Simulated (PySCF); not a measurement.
Gas-phase reaction: C₃H₃ (propargyl) = 2 C + CH₃

Energies from PySCF, thermal terms from the rigid-rotor harmonic-oscillator model, ideal gas at 1 bar. Table values come from the NASA 1993 polynomials. † marks an energy on the PBE0/def2-TZVP geometry and frequencies; other levels use their own. Open shells (unrestricted): C₃H₃ (propargyl) (multiplicity 2), C (multiplicity 3), CH₃ (multiplicity 2). Spin-orbit splitting is ignored; it lowers the true energy and changes the entropy of C. The table's entry may be an old estimate for C₃H₃ (propargyl) (not checked at source).

BLYP/def2-TZVP† gives ΔH°(298 K) = 1244.0 kJ.

Problem. What does PBE/def2-SVP give, and where does the table lie?

Solution. PBE/def2-SVP: 1334.6 kJ. Table: 1234.2 kJ.
